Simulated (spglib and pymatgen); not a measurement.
La$_{5}$Cu$_{19}$P$_{12}$ in P-62m

Space group P-62m (No. 189); a = b = 12.728 Å, c = 3.979 Å, α = β = 90.00°, γ = 120.00°

```tsv
atom	site	symmetry	x	y	z
La	3g	m2m	0.1925	0.1925	0.5000
La	2c	-6..	0.3333	0.6667	0.0000
Cu	6j	m..	0.1718	0.3790	0.0000
Cu	6k	m..	0.1177	0.6344	0.5000
Cu	3f	m2m	0.0000	0.4504	0.0000
Cu	3g	m2m	0.7114	0.7114	0.5000
Cu	1a	-62m	0.0000	0.0000	0.0000
P	6k	m..	0.1726	0.4796	0.5000
P	3f	m2m	0.0000	0.6309	0.0000
P	3f	m2m	0.0000	0.1768	0.0000
```

### Question
Do the factor-group analysis of the Γ-point phonons.

### Answer
Point group -6m2, 36 atoms in the primitive cell, 108 modes. Γ = 11A1' + 11A2' + 25E' + 4A1'' + 10A2'' + 11E''. Acoustic: E' + A2''. IR active: 24E' + 9A2''. Raman active: 11A1' + 24E' + 11E''. Silent: 11A2' + 4A1''. (Labels as in phonopy's character tables, standard setting.)

Coordinates from mp-15277 of the Materials Project (computed, not measured). By spglib and pymatgen, symprec 0.01 Å.
